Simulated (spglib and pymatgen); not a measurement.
**SrZnIn3: a form to analyse**

A powder of SrZnIn3 is tetragonal.

Simulated powder pattern, Cu Kα, λ = 1.54184 Å (kinematic, ideal powder, no thermal factors, no anomalous dispersion; the 18 strongest lines at most, above 1 %, up to 2θ = 90°):

```tsv
2θ (°)	I/Imax (%)
14.62	12
20.54	8.7
29.34	27
29.48	6.0
31.05	100
38.91	52
40.57	34
42.08	23
49.47	13
53.29	6.2
56.21	17
58.64	17
60.87	7.5
65.61	22
71.59	12
74.91	9.3
85.41	8.5
87.80	6.3
```

Problem. Index the lines and give the lattice centring and cell parameters.

Solution. Centring I, a = 4.629 Å, b = 4.629 Å, c = 12.121 Å, α = 90.00°, β = 90.00°, γ = 90.00°. Lines: 14.62° (002), 20.54° (101), 29.34° (103), 29.48° (004), 31.05° (112), 38.91° (200), 40.57° (114), 42.08° (105), 49.47° (213), 53.29° (116), 56.21° (220), 58.64° (215), 60.87° (206), 65.61° (312), 71.59° (314), 74.91° (208), 85.41° (1 1 10)+(402), 87.80° (228). The structure behind the pattern has space group I4mm (No. 107); the lines alone need not fix it.

Coordinates from mp-1217777 of the Materials Project (computed, not measured). Worked out with spglib and pymatgen to 0.01 Å.
